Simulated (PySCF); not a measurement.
A structure optimised at PBE0-D3(BJ)/def2-TZVP, used in a PySCF frequency run:

```
Al
H 1 1.5682
Cl 1 2.0940 2 120.56
S 1 2.1699 2 120.94 3 180.00
H 4 1.3448 1 92.84 2 180.00
```

Question: Write its SMILES, formula and point group.

Answer: [SH][AlH][Cl], AlClH2S, Cs

Question: What are its rotational constants (standard atomic weights)?

Answer: 16.456, 2.2185, 1.9549 GHz
